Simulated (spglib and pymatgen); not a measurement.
SmCoGe2 in Cmcm

Space group Cmcm (No. 63); a = 4.201 Å, b = 16.504 Å, c = 4.157 Å, α = 90.00°, β = 90.00°, γ = 90.00°

```
atom  site  symmetry       x       y       z
----  ----  --------  ------  ------  ------
Sm      4c       m2m  0.0000  0.1093  0.2500
Co      4c       m2m  0.0000  0.3176  0.2500
Ge      4c       m2m  0.0000  0.4545  0.2500
Ge      4c       m2m  0.0000  0.2503  0.7500
```

Decompose the zone-centre vibrations into irreducible representations and say which are IR or Raman active.

Point group mmm, 8 atoms in the primitive cell, 24 modes. Γ = 4Ag + 4B1g + 4B3g + 4B1u + 4B2u + 4B3u. Acoustic: B1u + B2u + B3u. IR active: 3B1u + 3B2u + 3B3u. Raman active: 4Ag + 4B1g + 4B3g. Silent: none. (Labels as in phonopy's character tables, standard setting.)

Which tensor components does the point group allow?


| Item | Value |
|---|---|
| Point group | mmm |
| Centre of inversion | yes |
| Chiral (Sohncke) group | no |
| Spontaneous polarisation | forbidden |
| Dielectric tensor | 3 independent; non-zero ε11, ε22, ε33 |
| Piezoelectric tensor | all zero |
| Elastic tensor | 9 independent; non-zero C11, C12, C13, C22, C23, C33, C44, C55, C66 |

(Cartesian frame: a along x, b in the xy plane; Voigt indices.)

Coordinates from mp-1078752 of the Materials Project (computed, not measured). (spglib and pymatgen; tolerance 0.01 Å.)
